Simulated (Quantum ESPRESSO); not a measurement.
**Quantum ESPRESSO run on a (100) slab of HfC (cut from a parent of space group no. 225; 8 atoms in the cell): self-consistent single point**

Method: LDA (PW92), PseudoDojo standard norm-conserving (LDA) pseudopotentials (plane waves; Quantum ESPRESSO).

The input file:

```fortran
&control
  calculation = 'scf'
  outdir = './tmp/'
  pseudo_dir = './'
  tprnfor = .true.
  tstress = .true.
/
&system
  ibrav = 6
  A = 3.29738000
  C = 20.99479700
  nat = 8
  ntyp = 2
  ecutwfc = 85
  occupations = 'smearing'
  smearing = 'fermi-dirac'
  degauss = 0.0073499
/
&electrons
  conv_thr = 1.0d-10
  mixing_beta = 0.3
  mixing_mode = 'local-TF'
/
ATOMIC_SPECIES
C     12.0110  C.upf
Hf   178.4900  Hf.upf
ATOMIC_POSITIONS angstrom
C     0.00000000    0.00000000    7.00000124
C    -1.64869000    1.64869000    9.33159941
C     0.00000000    0.00000000   11.66319759
C    -1.64869000    1.64869000   13.99479576
Hf    0.00000000    0.00000000    9.33159941
Hf   -1.64869000    1.64869000    7.00000124
Hf    0.00000000    0.00000000   13.99479576
Hf   -1.64869000    1.64869000   11.66319759
K_POINTS automatic
6 6 1  0 0 0
```

The program printed (abridged):

```
     G-vector sticks info
     --------------------
     sticks:   dense  smooth     PW     G-vecs:    dense   smooth      PW
     Sum        1049    1049    301               163025   163025   25417

     bravais-lattice index     =            6
     lattice parameter (alat)  =       6.2311  a.u.
     unit-cell volume          =    1540.4453 (a.u.)^3
     number of atoms/cell      =            8
     number of atomic types    =            2
     number of electrons       =        64.00
     number of Kohn-Sham states=           38
     kinetic-energy cutoff     =      85.0000  Ry
     charge density cutoff     =     340.0000  Ry
     scf convergence threshold =      1.0E-10
     mixing beta               =       0.3000
     number of iterations used =            8  local-TF  mixing
     Exchange-correlation= SLA  PW   NOGX NOGC
                           (   1   4   0   0   0   0   0)

     crystal axes: (cart. coord. in units of alat)
               a(1) = (   1.000000   0.000000   0.000000 )
               a(2) = (   0.000000   1.000000   0.000000 )
               a(3) = (   0.000000   0.000000   6.367115 )

     reciprocal axes: (cart. coord. in units 2 pi/alat)
               b(1) = (  1.000000  0.000000  0.000000 )
               b(2) = (  0.000000  1.000000  0.000000 )
               b(3) = (  0.000000  0.000000  0.157057 )

     ./C.upf
     Pseudo is Norm-conserving + core correction, Zval =  4.0
     Using radial grid of 1234 points,  4 beta functions with:

     ./Hf.upf
     Pseudo is Norm-conserving + core correction, Zval = 12.0
     Using radial grid of 1618 points,  8 beta functions with:

     atomic species   valence    mass     pseudopotential
     C                 4.00    12.01100     C ( 1.00)
     Hf               12.00   178.49000     Hf( 1.00)

     16 Sym. Ops., with inversion, found ( 8 have fractional translation)

   Cartesian axes

     site n.     atom                  positions (alat units)
         1        C      tau(   1) = (   0.0000000   0.0000000   2.1228979  )
         2        C      tau(   2) = (  -0.5000000   0.5000000   2.8300042  )
         3        C      tau(   3) = (   0.0000000   0.0000000   3.5371106  )
         4        C      tau(   4) = (  -0.5000000   0.5000000   4.2442169  )
         5        Hf     tau(   5) = (   0.0000000   0.0000000   2.8300042  )
         6        Hf     tau(   6) = (  -0.5000000   0.5000000   2.1228979  )
         7        Hf     tau(   7) = (   0.0000000   0.0000000   4.2442169  )
         8        Hf     tau(   8) = (  -0.5000000   0.5000000   3.5371106  )

     number of k points=    10  Fermi-Dirac smearing, width (Ry)=  0.0073
                       cart. coord. in units 2pi/alat
        k(    1) = (   0.0000000   0.0000000   0.0000000), wk =   0.0555556
        k(    2) = (   0.0000000   0.1666667   0.0000000), wk =   0.2222222
        k(    3) = (   0.0000000   0.3333333   0.0000000), wk =   0.2222222
   [... 7 lines left out ...]

     Dense  grid:   163025 G-vectors     FFT dimensions: (  40,  40, 240)

     Initial potential from superposition of free atoms

     starting charge      63.9939, renormalised to      64.0000

     negative rho (up, down):  1.672E-05 0.000E+00

     Self-consistent Calculation

     iteration #  1     ecut=    85.00 Ry     beta= 0.30
     Davidson diagonalization with overlap
     ethr =  1.00E-02,  avg # of iterations =  2.0

     negative rho (up, down):  2.218E-08 0.000E+00

     total energy              =    -500.37257619 Ry
     estimated scf accuracy    <       3.23867271 Ry

     iteration #  2     ecut=    85.00 Ry     beta= 0.30
     Davidson diagonalization with overlap
     ethr =  5.06E-03,  avg # of iterations =  1.1

     total energy              =    -499.94687730 Ry
     estimated scf accuracy    <       1.57906138 Ry

     iteration #  3     ecut=    85.00 Ry     beta= 0.30
     Davidson diagonalization with overlap
     ethr =  2.47E-03,  avg # of iterations =  3.6

     total energy              =    -500.22067148 Ry
     estimated scf accuracy    <       0.35954239 Ry

   [... 21 blocks of this kind left out ...]

     iteration # 25     ecut=    85.00 Ry     beta= 0.30
     Davidson diagonalization with overlap
     ethr =  2.25E-12,  avg # of iterations =  3.1

     total energy              =    -500.21122189 Ry
     estimated scf accuracy    <          4.3E-10 Ry

     iteration # 26     ecut=    85.00 Ry     beta= 0.30
     Davidson diagonalization with overlap
     ethr =  6.79E-13,  avg # of iterations =  4.2

     End of self-consistent calculation

          k = 0.0000 0.0000 0.0000 ( 20329 PWs)   bands (ev):

   -57.0080 -57.0080 -56.6519 -56.6260 -25.9280 -25.9095 -25.5117 -25.4565
   -25.4565 -25.4502 -25.4502 -25.2582 -25.2582 -25.2394 -25.1506 -25.1506
    -7.2604  -6.3304  -5.5734  -5.5654   1.2254   1.5596   2.5700   2.9294
     3.3319   3.6227   4.2540   4.2540   4.2774   4.2774   4.5506   4.7697
     4.7697   5.4100   5.4802   5.4802   5.9398   6.7613

          k = 0.0000 0.1667 0.0000 ( 20370 PWs)   bands (ev):

   -57.0048 -57.0048 -56.6470 -56.6245 -25.9105 -25.9064 -25.6037 -25.5488
   -25.4499 -25.4413 -25.4370 -25.3707 -25.2438 -25.2251 -25.2080 -25.1492
    -6.8195  -5.9117  -5.2177  -5.1795   0.9260   1.1990   2.0965   2.2572
     2.7242   2.7444   3.3344   3.3549   3.3601   3.4256   3.8154   4.0428
     5.2813   5.6359   5.9758   6.1132   6.4027   6.6921

   [... 8 blocks of this kind left out ...]

     the Fermi energy is     4.4480 ev

!    total energy              =    -500.21122189 Ry
     estimated scf accuracy    <          4.3E-11 Ry
     smearing contrib. (-TS)   =      -0.00314314 Ry
     internal energy E=F+TS    =    -500.20807875 Ry

     The total energy is F=E-TS. E is the sum of the following terms:
     one-electron contribution =   -2837.39196924 Ry
     hartree contribution      =    1425.59454465 Ry
     xc contribution           =    -129.88627099 Ry
     ewald contribution        =    1041.47561684 Ry

     convergence has been achieved in  26 iterations

     Forces acting on atoms (cartesian axes, Ry/au):

     atom    1 type  1   force =     0.00000000    0.00000000   -0.00786704
     atom    2 type  1   force =     0.00000000    0.00000000   -0.02186371
     atom    3 type  1   force =     0.00000000    0.00000000    0.02186371
     atom    4 type  1   force =     0.00000000    0.00000000    0.00786704
     atom    5 type  2   force =     0.00000000    0.00000000    0.00583986
     atom    6 type  2   force =     0.00000000    0.00000000    0.07480433
     atom    7 type  2   force =     0.00000000    0.00000000   -0.07480433
     atom    8 type  2   force =     0.00000000    0.00000000   -0.00583986

     Total force =     0.111083     Total SCF correction =     0.000010

          total   stress  (Ry/bohr**3)                   (kbar)     P=      -94.56
  -0.00069946   0.00000000   0.00000000         -102.89        0.00        0.00
   0.00000000  -0.00069946   0.00000000            0.00     -102.89        0.00
   0.00000000   0.00000000  -0.00052955            0.00        0.00      -77.90

   JOB DONE.
```

The run converged in 26 iterations.

The starting cell has typed, rounded lattice constants, without a prior relaxation at this level. The slab is cut from that crystal, and its faces are unrelaxed. Its lattice was rescaled by up to half a per cent. Spin polarisation is off, though cut faces can carry moments; the slab shows no gap. Forces in this geometry exceed 1 eV/Å.

Cost on one core of a shared machine: roughly 9 min.
